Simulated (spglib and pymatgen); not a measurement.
```cif
data_Cu4Ir4O24Sr12
_chemical_formula_sum 'Sr12 Cu4 Ir4 O24'
_space_group_name_H-M_alt 'C2/c'
_space_group_IT_number 15
_space_group_name_Hall '-C 2yc'
_cell_length_a 9.46036
_cell_length_b 9.78088
_cell_length_c 6.76741
_cell_angle_alpha 90.000
_cell_angle_beta 91.050
_cell_angle_gamma 90.000
loop_
_space_group_symop_operation_xyz
  'x, y, z'
  '-x, -y, -z'
  '-x, y, -z+1/2'
  'x, -y, z+1/2'
  'x+1/2, y+1/2, z'
  '-x+1/2, -y+1/2, -z'
  '-x+1/2, y+1/2, -z+1/2'
  'x+1/2, -y+1/2, z+1/2'
loop_
_atom_site_label
_atom_site_type_symbol
_atom_site_symmetry_multiplicity
_atom_site_Wyckoff_symbol
_atom_site_fract_x
_atom_site_fract_y
_atom_site_fract_z
_atom_site_occupancy
Sr1 Sr 4 e 0.00000 0.60123 0.25000 1
Sr2 Sr 8 f 0.31686 0.42492 0.12031 1
Cu1 Cu 4 e 0.00000 0.19159 0.25000 1
Ir1 Ir 4 d 0.25000 0.25000 0.50000 1
O1 O 8 f 0.05762 0.15952 0.53680 1
O2 O 8 f 0.21244 0.18289 0.21715 1
O3 O 8 f 0.35331 0.07515 0.57009 1
```

**Question.** Decompose the zone-centre vibrations into irreducible representations and say which are IR or Raman active.

**Answer.** Point group 2/m, 22 atoms in the primitive cell, 66 modes. Γ = 14Ag + 16Bg + 17Au + 19Bu. Acoustic: Au + 2Bu. IR active: 16Au + 17Bu. Raman active: 14Ag + 16Bg. Silent: none. (Labels as in phonopy's character tables, standard setting.)

The structure is the DFT-relaxed one (GGA, GGA+U or r2SCAN) of Materials Project entry mp-504867. Worked out with spglib and pymatgen to 0.01 Å.
